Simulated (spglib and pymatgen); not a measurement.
The cell below is in an arbitrary setting: basis, origin, orientation and order of atoms are not standard.

```cif
data_As12Ni16Tm5Zr3
_chemical_formula_sum 'As12 Ni16 Tm5 Zr3'
_space_group_name_H-M_alt 'P 1'
_space_group_IT_number 1
_cell_length_a 12.72133
_cell_length_b 13.30160
_cell_length_c 12.72133
_cell_angle_alpha 16.986
_cell_angle_beta 120.000
_cell_angle_gamma 118.567
loop_
_space_group_symop_operation_xyz
  'x, y, z'
loop_
_atom_site_label
_atom_site_type_symbol
_atom_site_fract_x
_atom_site_fract_y
_atom_site_fract_z
_atom_site_occupancy
As1 As 0.83442 0.92808 0.58658 1
As2 As 0.96522 0.42808 0.39038 1
As3 As 0.14242 0.42808 0.21388 1
As4 As 0.96942 0.92808 0.37558 1
As5 As 0.45042 0.92808 0.89458 1
As6 As 0.31542 0.92808 0.54858 1
As7 As 0.62342 0.92808 0.24058 1
As8 As 0.49612 0.42808 0.92128 1
As9 As 0.78872 0.42808 0.56758 1
As10 As 0.31962 0.42808 0.56758 1
As11 As 0.66142 0.92808 0.75958 1
As12 As 0.14242 0.42808 0.74478 1
Ni1 Ni 0.96022 0.42808 0.75938 1
Ni2 Ni 0.62392 0.92808 0.42778 1
Ni3 Ni 0.76842 0.42808 0.37578 1
Ni4 Ni 0.14242 0.42808 0.56758 1
Ni5 Ni 0.66092 0.92808 0.94628 1
Ni6 Ni 0.95062 0.42808 0.19358 1
Ni7 Ni 0.32462 0.42808 0.94158 1
Ni8 Ni 0.14242 0.92808 0.34388 1
Ni9 Ni 0.26372 0.92808 0.70738 1
Ni10 Ni 0.33422 0.42808 0.38538 1
Ni11 Ni 0.02112 0.92808 0.58608 1
Ni12 Ni 0.50262 0.92808 0.54908 1
Ni13 Ni 0.78222 0.92808 0.18888 1
Ni14 Ni 0.86612 0.92808 0.79128 1
Ni15 Ni 0.51642 0.42808 0.74978 1
Ni16 Ni 0.41872 0.92808 0.06758 1
Tm1 Tm 0.47576 0.42808 0.23425 1
Tm2 Tm 0.14242 0.92808 0.88628 1
Tm3 Tm 0.80909 0.42808 0.90091 1
Tm4 Tm 0.96112 0.92808 0.06758 1
Tm5 Tm 0.32372 0.92808 0.24888 1
Zr1 Zr 0.58052 0.42808 0.56758 1
Zr2 Zr 0.14242 0.42808 0.00568 1
Zr3 Zr 0.70432 0.42808 0.12948 1
```

### Question
Find the space group, the conventional cell and the occupied Wyckoff positions.

### Answer
Hexagonal, point group -6m2, Pearson symbol hP36; the primitive cell holds 36 atoms. Sites, in one of the equivalent choices of origin:

Space group P-62m (No. 189); a = b = 12.721 Å, c = 3.886 Å, α = β = 90.00°, γ = 120.00°

```tsv
atom	site	symmetry	x	y	z
Tm	3g	m2m	0.8187	0.8187	0.5000
Tm	2c	-6..	0.3333	0.6667	0.0000
Zr	3f	m2m	0.0000	0.5619	0.0000
Ni	3g	m2m	0.2763	0.2763	0.5000
Ni	6j	m..	0.1918	0.3740	0.0000
Ni	6k	m..	0.1213	0.4815	0.5000
Ni	1a	-62m	0.0000	0.0000	0.0000
As	3f	m2m	0.1772	0.1772	0.0000
As	6k	m..	0.3080	0.4810	0.5000
As	3f	m2m	0.0000	0.3537	0.0000
```

The structure is the DFT-relaxed one (GGA, GGA+U or r2SCAN) of Materials Project entry mp-1195749. By spglib and pymatgen, symprec 0.01 Å.
